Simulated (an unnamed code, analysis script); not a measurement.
**Integrating the holding field of SrCo2As2**

Runs at fixed total moment give both an energy and the field that holds the moment. Check by hand that one is the integral of the other for SrCo2As2, and predict a withheld energy.

Program: the unnamed code. Level of theory: PBE, PAW set soft_2. Results are calculated unless marked as measured.

## 1. The starting structure

Symmetry: I4/mmm, No. 139, tetragonal system. The conventional cell has a = 3.982 Å, b = 3.982 Å, c = 11.449 Å, α = 90.00°, β = 90.00°, γ = 90.00°. Nearest to Sr lie 8 As at 3.29 Å and 8 Co at 3.49 Å. Nearest to Co lie 4 As at 2.30 Å and 4 Co at 2.82 Å and 4 Sr at 3.49 Å. Nearest to As lie 4 Co at 2.30 Å and 4 Sr at 3.29 Å. Farther neighbours are not listed.

Structure file:

```cif
data_structure
_symmetry_space_group_name_H-M 'I4/mmm'
_symmetry_Int_Tables_number 139
_cell_length_a 3.9815
_cell_length_b 3.9815
_cell_length_c 11.4487
_cell_angle_alpha 90.000
_cell_angle_beta 90.000
_cell_angle_gamma 90.000
_cell_volume 181.49
loop_
_atom_site_label
_atom_site_type_symbol
_atom_site_symmetry_multiplicity
_atom_site_Wyckoff_symbol
_atom_site_fract_x
_atom_site_fract_y
_atom_site_fract_z
_atom_site_occupancy
Sr1 Sr 2 a 0.00000 0.00000 0.00000 1
Co1 Co 4 d 0.00000 0.50000 0.25000 1
As1 As 4 e 0.00000 0.00000 0.35135 1
```

The cell comes from the Materials Project, a database of computed structures, and the real compound, where it exists, may take another one.

The cell of this run holds 5 atoms, 2 of them with a starting moment; values «a cell» refer to the cell of the run in question.

## 2. One of the runs

input.yaml

```yaml
crystal:
  lattice:
    - [-1.9907572976, 1.9907572976, 5.7243631815]
    - [1.9907572976, -1.9907572976, 5.7243631815]
    - [1.9907572976, 1.9907572976, -5.7243631815]
  atoms:
    - { symbol: Sr, position: [0.0, 0.0, 0.0] }
    - { symbol: Co, position: [0.75, 0.25, 0.5], spin: 0.1665 }
    - { symbol: Co, position: [0.25, 0.75, 0.5], spin: 0.1665 }
    - { symbol: As, position: [0.35135471, 0.35135471, 0.0] }
    - { symbol: As, position: [0.64864529, 0.64864529, 0.0] }
magnetization:
  spin_polarized: true
  initial_magnetization: 0.333
  spin_locking: { lock_magnetization: hard }
kpoints:
  mp_grid: { grid: [14, 14, 14] }
hamiltonian:
  xc: pbe
scf:
  occupations: { method: fermi_dirac, width: 0.05 }
  max_iter: 120
  convergence: { dr2_threshold: 1.0e-08 }
basis:
  ecutwfc: 420.0
```

On the command line:

```sh
$ dft run input.yaml --threads 1 --pin off --max-ram 2560MiB --backend cpu --events-out ev --progress --plain --runs-dir out
```

Numbers of over 12 decimals in the logs are rounded to 6 here.

Log:

```text
[...]
E_nonlocal   = -219.666500
  E_hartree    = 6050.926715
  E_xc         = -651.737523
  E_vxc        = -733.851778  (∫ρ·V_xc dr)
  E_paw        = -9404.352270  (= ΣΔE_a)
  E_vpaw       = -569.854116  (= ΣTr[D̂ρ^β])
  E_aug_tail   = 0.000224  (compensation charges beyond the density's cutoff)
  E_ewald      = -7592.403884
  E_smearing   = -0.042160  (= −TS)
  E_closure    = -0.000000  (closes the sum)
  Σ components = -23511.758288   (vs F -23511.758288, Δ=0.00e0)
[key lines of the parts left out:]
SCF converged after 15 iterations
Magnetization: 0.3330 μB (37.1665 up, 36.8335 down)
Free energy (F): -23511.758288 eV
Fermi energy:    13.055696 (↑ 12.970541, ↓ 13.140852) eV
```

Wall time 3 min (1 thread of Arm Neoverse V1, shared host); peak memory 1.4 GiB.

## 3. The table

The runs differ in the fixed total moment M alone. Energies count from a run without spin. The field is B = (E_F↑ − E_F↓)/2μB.

| M (μB a cell) | E (meV a cell) | B (T) |
| --- | --- | --- |
| 0.333 | -16.50 | -1471 |
| 0.667 | -46.66 | -1435 |
| 1 | -66.39 | -538 |
| 1.333 | ? | 746 |
| 1.667 | -35.99 | 2265 |
| 2 | 21.69 | 3693 |
| 2.333 | 104.74 | 4868 |
| 2.667 | 208.05 | 5801 |
| 3 | 329.13 | 6784 |

Wanted: E at M = 1.333 μB.

## 4. The relation

Moving δN electrons from the down to the up channel costs (E_F↑ − E_F↓) δN and raises M by 2 μB δN, so dE/dM = (E_F↑ − E_F↓)/2μB = B, and one tesla is 0.05788 meV per μB. Between neighbours the trapezoid rule gives ΔE ≈ ½ (B₁ + B₂) ΔM × 0.05788:

| from M | to M | ΔE by the rule (meV) | ΔE of the runs (meV) |
| --- | --- | --- | --- |
| 0.333 | 0.667 | -28.09 | -30.16 |
| 0.667 | 1 | -19.02 | -19.73 |
| 1 | 1.333 | 2.00 | ? |
| 1.333 | 1.667 | 29.11 | ? |
| 1.667 | 2 | 57.43 | 57.67 |
| 2 | 2.333 | 82.51 | 83.06 |
| 2.333 | 2.667 | 103.14 | 103.31 |
| 2.667 | 3 | 121.30 | 121.08 |

So E(1.333) ≈ -66.39 + ½ × (-538 + 746) × 0.333 × 0.05788 = -64.39 meV.

## 5. Where the field vanishes

B changes sign from negative to positive between 1 and 1.333 μB, a minimum of E. Linear interpolation puts B = 0 at M = 1 + 538 × 0.333 / 1284 = 1.14 μB.

## 6. Outcome

| Quantity | Value |
| --- | --- |
| predicted energy | -64.4 meV |
| computed energy | -65.1 meV |
| moment at B = 0, by hand and by a free run | 1.14 and 1.15 μB |

What this shows: The rule predicts -64.39 meV, and the run gave -65.10 meV; the trapezoid rule takes B as linear between the points. A free run settled at 1.15 μB, against 1.14 μB by hand. Only parallel starts were used; spin–orbit coupling and spin fluctuations are left out. Energies are free energies at a smearing of 0.05 eV, and with partly filled levels differences shift, at times strongly, as the smearing goes to zero.

[Logs and program files are shortened in this print: banners, set-up blocks, solver, clock and traceback lines can be left out without a mark of their own.]

[Logs are printed without paths, hosts, clocks, repeated set-up lines and the standing remarks that a program may print on its own settings, such as how far it seeks lower states.]

[Hosts, paths, dates, database ids (printed as entryN), source tags and the programs' standing remarks are cut or masked in the printed files.]
